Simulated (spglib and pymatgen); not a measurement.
## Ca(PtO$_{2}$)$_{2}$ in P4₂/mmc

Space group P4₂/mmc (No. 131); a = b = 5.7820 Å, c = 5.7470 Å, α = β = γ = 90.00°

```
atom  site  symmetry       x       y       z
----  ----  --------  ------  ------  ------
Ca      2d      mmm.  0.5000  0.0000  0.0000
Pt      4l      m2m.  0.0000  0.2389  0.0000
O       8n       ..2  0.2429  0.2429  0.2500
```

Q: Decompose the zone-centre vibrations into irreducible representations and say which are IR or Raman active.

A: Point group 4/mmm, 14 atoms in the primitive cell, 42 modes. Γ = 2A1g + 3A2g + 3B1g + 2B2g + 4Eg + A1u + 4A2u + 2B1u + 3B2u + 7Eu. Acoustic: A2u + Eu. IR active: 3A2u + 6Eu. Raman active: 2A1g + 3B1g + 2B2g + 4Eg. Silent: 3A2g + A1u + 2B1u + 3B2u. (Labels as in phonopy's character tables, standard setting.)

Structure: Materials Project mp-558172, relaxed with DFT. By spglib and pymatgen, symprec 0.01 Å.
